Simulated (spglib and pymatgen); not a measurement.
```cif
data_Nd3Te6Tl3
_chemical_formula_sum 'Nd3 Tl3 Te6'
_space_group_name_H-M_alt 'R-3m :H'
_space_group_IT_number 166
_space_group_name_Hall '-R 3 2"'
_cell_length_a 4.58089
_cell_length_b 4.58089
_cell_length_c 24.31916
_cell_angle_alpha 90.000
_cell_angle_beta 90.000
_cell_angle_gamma 120.000
loop_
_atom_site_label
_atom_site_type_symbol
_atom_site_symmetry_multiplicity
_atom_site_Wyckoff_symbol
_atom_site_fract_x
_atom_site_fract_y
_atom_site_fract_z
_atom_site_occupancy
Nd1 Nd 3 a 0.00000 0.00000 0.00000 1
Tl1 Tl 3 b 0.00000 0.00000 0.50000 1
Te1 Te 6 c 0.00000 0.00000 0.25951 1
```

Question: Which lines does a powder of this crystal give with Cu Kα radiation (λ = 1.54184 Å)?

Answer: Simulated powder pattern, Cu Kα, λ = 1.54184 Å (kinematic, ideal powder, no thermal factors, no anomalous dispersion; the 30 strongest lines at most, above 1 %, up to 2θ = 90°):

```json
[
 {"2θ (°)": "21.93", "d (Å)": "4.053", "I/Imax (%)": "2.0", "hkl": "(0006)"},
 {"2θ (°)": "22.71", "d (Å)": "3.915", "I/Imax (%)": "2.3", "hkl": "(1 0 -1 1)"},
 {"2θ (°)": "23.59", "d (Å)": "3.772", "I/Imax (%)": "3.8", "hkl": "(0 1 -1 2)"},
 {"2θ (°)": "26.83", "d (Å)": "3.322", "I/Imax (%)": "100", "hkl": "(1 0 -1 4)"},
 {"2θ (°)": "29.05", "d (Å)": "3.074", "I/Imax (%)": "4.1", "hkl": "(0 1 -1 5)"},
 {"2θ (°)": "33.15", "d (Å)": "2.702", "I/Imax (%)": "1.9", "hkl": "(0009)"},
 {"2θ (°)": "37.26", "d (Å)": "2.413", "I/Imax (%)": "39", "hkl": "(0 1 -1 8)"},
 {"2θ (°)": "39.34", "d (Å)": "2.290", "I/Imax (%)": "37", "hkl": "(1 1 -2 0)"},
 {"2θ (°)": "43.66", "d (Å)": "2.073", "I/Imax (%)": "1.7", "hkl": "(1 0 -1 10)"},
 {"2θ (°)": "44.72", "d (Å)": "2.027", "I/Imax (%)": "7.0", "hkl": "(0 0 0 12)"},
 {"2θ (°)": "45.49", "d (Å)": "1.994", "I/Imax (%)": "2.0", "hkl": "(1 1 -2 6)"},
 {"2θ (°)": "48.26", "d (Å)": "1.886", "I/Imax (%)": "20", "hkl": "(0 2 -2 4)"},
 {"2θ (°)": "52.36", "d (Å)": "1.747", "I/Imax (%)": "3.3", "hkl": "(1 1 -2 9)"},
 {"2θ (°)": "54.21", "d (Å)": "1.692", "I/Imax (%)": "2.3", "hkl": "(1 0 -1 13)"},
 {"2θ (°)": "55.30", "d (Å)": "1.661", "I/Imax (%)": "13", "hkl": "(2 0 -2 8)"},
 {"2θ (°)": "57.96", "d (Å)": "1.591", "I/Imax (%)": "1.2", "hkl": "(0 1 -1 14)"},
 {"2θ (°)": "61.05", "d (Å)": "1.518", "I/Imax (%)": "17", "hkl": "(1 1 -2 12)"},
 {"2θ (°)": "63.95", "d (Å)": "1.456", "I/Imax (%)": "17", "hkl": "(2 1 -3 4)"},
 {"2θ (°)": "65.80", "d (Å)": "1.419", "I/Imax (%)": "5.6", "hkl": "(1 0 -1 16)"},
 {"2θ (°)": "69.01", "d (Å)": "1.361", "I/Imax (%)": "1.1", "hkl": "(0 2 -2 13)"},
 {"2θ (°)": "69.90", "d (Å)": "1.346", "I/Imax (%)": "1.4", "hkl": "(0 1 -1 17)"},
 {"2θ (°)": "69.96", "d (Å)": "1.345", "I/Imax (%)": "12", "hkl": "(1 2 -3 8)"},
 {"2θ (°)": "71.32", "d (Å)": "1.322", "I/Imax (%)": "6.5", "hkl": "(3 0 -3 0)"},
 {"2θ (°)": "79.43", "d (Å)": "1.206", "I/Imax (%)": "3.3", "hkl": "(0 2 -2 16)"},
 {"2θ (°)": "82.43", "d (Å)": "1.170", "I/Imax (%)": "1.4", "hkl": "(2 1 -3 13)"},
 {"2θ (°)": "82.98", "d (Å)": "1.164", "I/Imax (%)": "1.4", "hkl": "(1 1 -2 18)"},
 {"2θ (°)": "83.08", "d (Å)": "1.163", "I/Imax (%)": "2.4", "hkl": "(0 1 -1 20)"},
 {"2θ (°)": "84.62", "d (Å)": "1.145", "I/Imax (%)": "4.2", "hkl": "(2 2 -4 0)"},
 {"2θ (°)": "88.23", "d (Å)": "1.107", "I/Imax (%)": "6.3", "hkl": "(3 0 -3 12)+(0 3 -3 12)"}
]
```

Structure: Materials Project mp-999319, relaxed with DFT. (spglib and pymatgen; tolerance 0.01 Å.)
